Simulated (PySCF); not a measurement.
Gas-phase reaction: 2 SiH2Cl = 2 SiHCl + H2

Method: PySCF energies (xtb for GFN2) plus ideal-gas RRHO corrections (1 bar). † marks an energy on the PBE0/def2-TZVP geometry and frequencies; other levels use their own. MP2 freezes the core. 6-31G* has spherical d functions here. Open shells (unrestricted): SiH2Cl (multiplicity 2); the rest are closed-shell singlets. GFN2 has no spin-polarisation term. SiH2Cl, SiHCl: computed as isolated molecules; such fragments, hydroxides, amides, oligomers or adducts are transient or little studied in the gas. MP2 isn't extrapolated to the basis-set limit; its ΔH°(298 K) is 94.8 kJ in def2-SVP and 86.5 kJ in def2-TZVPP. The harmonic model lacks anharmonicity and excited electronic states, which grow with temperature; levels with a mode under 35 cm⁻¹ are left out.

```
level               ΔE electronic, kJ  ΔH°(298 K), kJ  ΔS°(298 K), J/K  ΔG°(1800 K), kJ
------------------  -----------------  --------------  ---------------  ---------------
BLYP/def2-TZVP†                    55              43              109             -158
GFN2-xTB                           81              66              106             -126
HF/6-31G*                         152             137              110              -69
HF/def2-TZVP†                     161             148              109              -52
MP2/def2-SVP†                     107              95              109             -106
PBE/def2-SVP                       94              82              109             -118
r2SCAN/def2-TZVP†                 133             121              109              -80
LDA/def2-TZVP†                    103              91              109             -110
ωB97M-V/def2-TZVP†                 58              46              109             -155
ωB97X-V/def2-TZVP†                 96              83              109             -117
```
ΔH° is lowest at BLYP/def2-TZVP† and highest at HF/def2-TZVP†. No reference value is set beside these.
